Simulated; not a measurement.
Related cells compared by their volume per atom.

Cell A: W2C (P-31m), 9 atoms in the cell; this is a cell whose start was taken from, or built on, an entry of a structure database, and that this text hasn't matched to a measured one; spin state with PBE: run without spin, k-point mesh 8×12×12 on the run's own vectors.
```yaml
crystal:
  lattice:
    - [0.00000, 0.00000, 4.77628]
    - [5.24289, 0.00000, 0.00000]
    - [-2.62144, 4.54048, 0.00000]
  atoms:
    - { symbol: W, position: [0.24777, 0.66798, 0.66798] }
    - { symbol: W, position: [0.75223, 0.33202, 0.33202] }
    - { symbol: W, position: [0.24777, 0.33202, 0.00000] }
    - { symbol: W, position: [0.75223, 0.66798, 0.00000] }
    - { symbol: W, position: [0.24777, 0.00000, 0.33202] }
    - { symbol: W, position: [0.75223, 0.00000, 0.66798] }
    - { symbol: C, position: [0.00000, 0.00000, 0.00000] }
    - { symbol: C, position: [0.50000, 0.66667, 0.33333] }
    - { symbol: C, position: [0.50000, 0.33333, 0.66667] }
```

Cell B: W2C (P-3m1), 3 atoms in the cell; this is a cell whose start was taken from, or built on, an entry of a structure database, and that this text hasn't matched to a measured one; spin state with PBE: run without spin, k-point mesh 12×12×8 on the run's own vectors.
```
CELL_PARAMETERS angstrom
      3.06300     0.00000     0.00000
     -1.53150     2.65264     0.00000
      0.00000     0.00000     4.67356
ATOMIC_POSITIONS crystal
  W  0.33333 0.66667 0.74648
  W  0.66667 0.33333 0.25352
  C  0.00000 0.00000 0.00000
```

Cell C: W2C (Pbcn), 12 atoms in the cell; this is a cell whose start was taken from, or built on, an entry of a structure database, and that this text hasn't matched to a measured one; spin state with PBE: run without spin, k-point mesh 8×6×6 on the run's own vectors.
```yaml
crystal:
  lattice:
    - [-4.74785, 0.00000, 0.00000]
    - [0.00000, 0.00000, -5.22686]
    - [0.00000, -6.09413, 0.00000]
  atoms:
    - { symbol: W, position: [0.75561, 0.91899, 0.87685] }
    - { symbol: W, position: [0.24439, 0.08101, 0.12315] }
    - { symbol: W, position: [0.74439, 0.41899, 0.62315] }
    - { symbol: W, position: [0.25561, 0.58101, 0.37685] }
    - { symbol: W, position: [0.25561, 0.08101, 0.62315] }
    - { symbol: W, position: [0.74439, 0.91899, 0.37685] }
    - { symbol: W, position: [0.24439, 0.58101, 0.87685] }
    - { symbol: W, position: [0.75561, 0.41899, 0.12315] }
    - { symbol: C, position: [0.50000, 0.25000, 0.87812] }
    - { symbol: C, position: [0.50000, 0.75000, 0.12188] }
    - { symbol: C, position: [0.00000, 0.75000, 0.62188] }
    - { symbol: C, position: [0.00000, 0.25000, 0.37812] }
```

Plane-wave PAW calculations with the program, its default PAW set. Each column's cells are at rest at that level. Cells are local rest points, mostly with their start's symmetry. The meshes named are those of the closing points.

Values (Å³):

| system | PBE |
|---|---|
| A | 12.63 |
| B | 12.66 |
| C | 12.60 |

With PBE the value is lowest for C and highest for B.
